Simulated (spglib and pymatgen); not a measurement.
Simulated powder pattern, Cu Kα1, λ = 1.54056 Å (kinematic, ideal powder, no thermal factors, no anomalous dispersion; the 14 strongest lines at most, above 1 %, up to 2θ = 90°):

```tsv
2θ (°)	I/Imax (%)
13.36	9.8
27.50	100
36.31	70
42.08	66
47.90	25
51.01	18
56.77	19
60.09	14
68.20	15
71.99	11
73.13	18
76.27	10
76.90	11
81.09	10
```

### Question
Which structure gives this pattern?
A) Y(AlGe)2, P-3m1 (No. 164), a = b = 4.2909 Å, c = 6.6215 Å, α = β = 90.00°, γ = 120.00°
B) Y2AlSi2, Immm (No. 71), a = 4.0900 Å, b = 5.6644 Å, c = 8.7638 Å, α = β = γ = 90.00°
C) Y2Al3Si2, C2/m (No. 12), a = 10.1568 Å, b = 4.0405 Å, c = 6.6072 Å, α = γ = 90.00°, β = 101.15°
D) Y(CuGe)2, I4/mmm (No. 139), a = b = 4.0307 Å, c = 10.2744 Å, α = β = γ = 90.00°

### Answer
A, Y(AlGe)2, P-3m1 (No. 164), a = b = 4.2909 Å, c = 6.6215 Å, α = β = 90.00°, γ = 120.00°

Other candidates: Y(CuGe)2, DFT-relaxed, Materials Project mp-4520; Y2AlSi2, DFT-relaxed, Materials Project mp-10527; Y2Al3Si2, DFT-relaxed, Materials Project mp-9177.

Structure: Materials Project mp-10521, relaxed with DFT. Analysis: spglib and pymatgen, 0.01 Å.
